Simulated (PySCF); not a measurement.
Gas-phase reaction: AlOCl + 2 AlCl ⇌ Al2O + AlCl3

Computed with PySCF and rigid-rotor harmonic-oscillator thermochemistry at 1 bar. 'Table' is the NASA 1993 thermochemical table (part measured, part estimated). After a fit of one offset per element over all species, the range-separated, M06-2X, PBE0/def2-QZVP and CCSD(T)/def2-TZVPP enthalpies, where run, lie to one side of the table for AlOCl (+112 kJ/mol), AlCl (-22 kJ/mol), Al2O (-34 kJ/mol): a fault of the table's entry, another state or a shared error of the levels is possible; this was not checked at source. S°(298 K) at PBE0/def2-TZVP differs from the NASA 1993 table for AlOCl (+8 J/mol/K), Al2O (+6 J/mol/K); whether the harmonic model or the table's entry is off was not settled. † marks an energy on the PBE0/def2-TZVP geometry and frequencies; other levels use their own. CCSD(T) freezes the core. All species are closed-shell singlets. For this reaction the table lies outside the span of B3LYP, CCSD(T), M06-2X, MP2, PBE0, r2SCAN, ωB97M-V, ωB97X-V in their largest bases here; which side is off was not settled. CCSD(T) isn't extrapolated to the basis-set limit; its ΔH°(298 K) is -405.4 kJ in def2-SVP and -393.5 kJ in def2-TZVPP. The harmonic model lacks anharmonicity and excited electronic states, which grow with temperature; levels with a mode under 35 cm⁻¹ are left out. Soft modes under 120 cm⁻¹ make the harmonic entropy rough for Al2O. The table's entry may be an old estimate for AlOCl, AlCl, Al2O, AlCl3 (not checked at source). Warning, large T1 diagnostic: AlOCl (CCSD(T)/def2-TZVPP†).

```tsv
level	ΔH°(298 K), kJ	minus table	ΔG°(1400 K), kJ
table	-278.8	-	-91.7
CCSD(T)/def2-TZVPP†	-393.5	-114.7	-202.3
HF/def2-TZVP†	-439.4	-160.6	-248.2
PBE/def2-SVP	-372.2	-93.4	-180.3
PBE0/def2-QZVP†	-392.8	-114.0	-201.6
r2SCAN/def2-TZVP†	-395.7	-116.9	-204.5
ωB97X-V/def2-TZVP†	-409.6	-130.8	-218.4
```
